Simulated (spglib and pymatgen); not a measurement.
# Ba$_{2}$Cd$_{2}$Sb$_{3}$ structure problem

Space group C2/m (No. 12); a = 18.3275 Å, b = 4.8879 Å, c = 13.5629 Å, α = γ = 90.00°, β = 126.75°

```csv
atom,site,symmetry,x,y,z
Ba,4i,m,0.2642,0.0000,0.6627
Ba,4i,m,0.3982,0.0000,0.0558
Cd,4i,m,0.0412,0.0000,0.3105
Cd,4i,m,0.4087,0.0000,0.3460
Sb,4i,m,0.0800,0.0000,0.1249
Sb,4i,m,0.1541,0.0000,0.8024
Sb,4i,m,0.3884,0.0000,0.5431
```

### Question
List the strongest reflections for Cu Kα radiation (λ = 1.54184 Å).

### Answer
Simulated powder pattern, Cu Kα, λ = 1.54184 Å (kinematic, ideal powder, no thermal factors, no anomalous dispersion; the 30 strongest lines at most, above 1 %, up to 2θ = 90°):

```csv
2θ (°),d (Å),I/Imax (%),hkl
12.05,7.342,19,(200)
22.22,4.001,35,(111)
23.46,3.791,51,(-3 1 1)
24.24,3.671,27,(400)
26.70,3.339,18,(-4 0 4)
27.09,3.291,69,(-3 1 3)
27.55,3.238,85,(112)
29.38,3.040,21,(-6 0 3)
30.25,2.954,97,(311)
30.53,2.928,32,(-5 1 2)
31.30,2.858,68,(-6 0 4)
32.16,2.783,87,(-3 1 4)
32.33,2.769,16,(-6 0 1)
34.17,2.624,17,(113)
35.67,2.517,18,(510)
36.72,2.447,21,(600)
36.77,2.444,100,(020)
38.49,2.339,74,(-3 1 5)
39.52,2.280,27,(-8 0 4)
40.12,2.247,40,(-7 1 2)
40.73,2.215,18,(511)
43.73,2.070,28,(-2 0 6)
49.05,1.857,38,(-6 2 4)
50.76,1.799,30,(314)
55.08,1.667,20,(-8 2 4)
58.43,1.579,23,(-2 2 6)
59.75,1.548,21,(910)
59.91,1.544,19,(-9 1 8)
61.77,1.502,18,(-12 0 4)+(514)
74.09,1.280,16,(-12 2 4)
```

Coordinates from mp-1104804 of the Materials Project (computed, not measured). (spglib and pymatgen; tolerance 0.01 Å.)
